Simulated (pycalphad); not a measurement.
All values are pycalphad results on the COST 507 light-alloy database (1999) (1 atm), not direct measurements. The data set is of 1999 and partly superseded. Not assessed as a whole: an extrapolation from subsystems, which can miss ternary compounds. Kinetics are ignored, which matters at the lower temperatures.

Molar enthalpy of Mg-2.07Li-2.33Cu (at.%) in equilibrium (SER reference):

```json
[
 {"T (°C)": "777", "H (kJ/mol)": "29.75", "phases": "liquid"},
 {"T (°C)": "737", "H (kJ/mol)": "28.39", "phases": "liquid"},
 {"T (°C)": "697", "H (kJ/mol)": "27.03", "phases": "liquid"},
 {"T (°C)": "657", "H (kJ/mol)": "25.67", "phases": "liquid"},
 {"T (°C)": "637", "H (kJ/mol)": "24.99", "phases": "liquid"},
 {"T (°C)": "617", "H (kJ/mol)": "21.96", "phases": "liquid + hcp"},
 {"T (°C)": "577", "H (kJ/mol)": "17.27", "phases": "hcp + liquid"},
 {"T (°C)": "537", "H (kJ/mol)": "15.18", "phases": "hcp + liquid"},
 {"T (°C)": "497", "H (kJ/mol)": "13.59", "phases": "hcp + liquid"},
 {"T (°C)": "477", "H (kJ/mol)": "11.59", "phases": "hcp + CUMG2"},
 {"T (°C)": "457", "H (kJ/mol)": "11.00", "phases": "hcp + CUMG2"},
 {"T (°C)": "417", "H (kJ/mol)": "9.82", "phases": "hcp + CUMG2"},
 {"T (°C)": "377", "H (kJ/mol)": "8.65", "phases": "hcp + CUMG2"},
 {"T (°C)": "337", "H (kJ/mol)": "7.51", "phases": "hcp + CUMG2"},
 {"T (°C)": "297", "H (kJ/mol)": "6.39", "phases": "hcp + CUMG2"},
 {"T (°C)": "257", "H (kJ/mol)": "5.28", "phases": "hcp + CUMG2"},
 {"T (°C)": "217", "H (kJ/mol)": "4.19", "phases": "hcp + CUMG2"},
 {"T (°C)": "177", "H (kJ/mol)": "3.11", "phases": "hcp + CUMG2"},
 {"T (°C)": "137", "H (kJ/mol)": "2.05", "phases": "hcp + CUMG2"},
 {"T (°C)": "97", "H (kJ/mol)": "1.01", "phases": "hcp + CUMG2"}
]
```

Cooling from 637 °C to 477 °C, across the freezing range, releases 13.4 kJ/mol, or 539 J/g. The slope is 34 J/(mol K) in the liquid and 30 J/(mol K) just below the solidus, where it includes any heat of precipitation. Liquidus 625 °C, solidus 489 °C. Changes were sought between steps of 20 K, so a narrower field can be missed.

Database names, with the compositions (at.%) that they take in these runs: CUMG2: Mg 67 Cu 33.
